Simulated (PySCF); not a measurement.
Gas-phase reaction: 2 InCl2 + InH2Cl → 2 HCl + 3 InCl

Energies from PySCF, thermal terms from the rigid-rotor harmonic-oscillator model, ideal gas at 1 bar. † marks an energy on the PBE0/def2-TZVP geometry and frequencies; other levels use their own. Open shells (unrestricted): InCl2 (multiplicity 2); the rest are closed-shell singlets. In: scalar-relativistic def2 core potential, no spin-orbit coupling. InCl2, InH2Cl: computed as isolated molecules; such fragments, hydroxides, amides, oligomers or adducts are transient or little studied in the gas.

PBE0/def2-TZVP gives ΔH°(298 K) = -114 kJ.

### Question
What do PBE/def2-TZVP†, LDA/def2-TZVP†, ωB97M-V/def2-TZVP† give?

### Answer
PBE/def2-TZVP†: -138 kJ; LDA/def2-TZVP†: -93 kJ; ωB97M-V/def2-TZVP†: -112 kJ. For scale, ΔH°(298 K) is -114 kJ at this level, -112 kJ at ωB97M-V/def2-TZVP†, and runs from -190 to -64 kJ over the 18 levels computed († marks an energy on the PBE0/def2-TZVP geometry).
